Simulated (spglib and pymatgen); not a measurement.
Simulated powder pattern, Cu Kα1, λ = 1.54056 Å (kinematic, ideal powder, no thermal factors, no anomalous dispersion; the 14 strongest lines at most, above 1 %, up to 2θ = 90°):

| 2θ (°) | I/Imax (%) |
|---|---|
| 26.98 | 18 |
| 30.42 | 19 |
| 33.37 | 100 |
| 33.68 | 80 |
| 34.61 | 38 |
| 42.54 | 9.8 |
| 44.18 | 16 |
| 49.06 | 17 |
| 51.87 | 30 |
| 54.05 | 9.0 |
| 55.62 | 12 |
| 63.78 | 9.4 |
| 66.45 | 19 |
| 67.19 | 11 |

**Question.** Pick the candidate that matches the pattern.
A. TmGa2Ni3, P6/mmm (No. 191), a = b = 8.8833 Å, c = 3.8858 Å, α = β = 90.00°, γ = 120.00°
B. Dy5NiPb3, P6₃/mcm (No. 193), a = b = 9.0892 Å, c = 6.7023 Å, α = β = 90.00°, γ = 120.00°
C. Tm3Ni13B2, P6/mmm (No. 191), a = b = 4.9202 Å, c = 10.9328 Å, α = β = 90.00°, γ = 120.00°
D. Tm5NiPb3, P6₃/mcm (No. 193), a = b = 8.9701 Å, c = 6.6046 Å, α = β = 90.00°, γ = 120.00°

**Answer.** D, Tm5NiPb3, P6₃/mcm (No. 193), a = b = 8.9701 Å, c = 6.6046 Å, α = β = 90.00°, γ = 120.00°

Other candidates: Dy5NiPb3, DFT-relaxed, Materials Project mp-640372; Tm3Ni13B2, DFT-relaxed, Materials Project mp-1188278; TmGa2Ni3, DFT-relaxed, Materials Project mp-1106118.

Structure: Materials Project mp-640391, relaxed with DFT. Analysis: spglib and pymatgen, 0.01 Å.
